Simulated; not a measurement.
Band structure of CsGeI3 (P1, 5 atoms in the cell).

```
CELL_PARAMETERS angstrom
      4.35337    -4.22419     0.00000
      4.35337     4.22419     0.00000
     -0.32427     0.00000     6.11949
ATOMIC_POSITIONS crystal
  Cs 0.91097 0.90926 0.58999
  Ge 0.37135 0.37195 0.13359
  I  0.41248 0.41361 0.57870
  I  0.91929 0.40508 0.09373
  I  0.40991 0.92409 0.09200
```

Method of the run: PBEsol, default PAW files made with PBE (plane waves).

Settings: basis.ecutwfc = 420 eV; kpoints.mp_grid.grid = 2 2 2; hamiltonian.xc = pbesol; hamiltonian.pseudopotentials = {kind: paw} (the program's default PAW files); scf.occupations.method = fixed; kpoints.band_path.npoints = 8.

The starting cell comes from a database of computed structures (which also holds hypothetical and non-ambient phases and stackings), without a prior relaxation at this level. Its atoms were displaced at random from the sites of space group no. 8. Spin-orbit coupling is off.

Q: Predict the gap along the standard path and the places of the band edges.

A: The gap along the path is 0.96 eV, direct at L to within 0.01 eV. Another conduction valley lies within 0.1 eV, so the order of the valleys is not sure.

Levels in eV from the top of the valence band on the path, bands 34 to 41:
```
point     34     35     36     37    38    39    40    41
-----  -----  -----  -----  -----  ----  ----  ----  ----
Γ      -1.53  -1.43  -1.42  -1.40  2.85  3.34  3.64  3.68
Y      -1.04  -1.02  -0.96  -0.05  0.98  1.37  1.50  3.68
F      -1.06  -1.03  -0.97  -0.09  1.01  1.41  1.58  3.70
L      -1.01  -0.99  -0.96   0.00  0.96  1.34  1.40  3.65
I      -1.02  -1.00  -0.97  -0.04  0.97  1.39  1.45  3.67
```

Keys are those of the program.
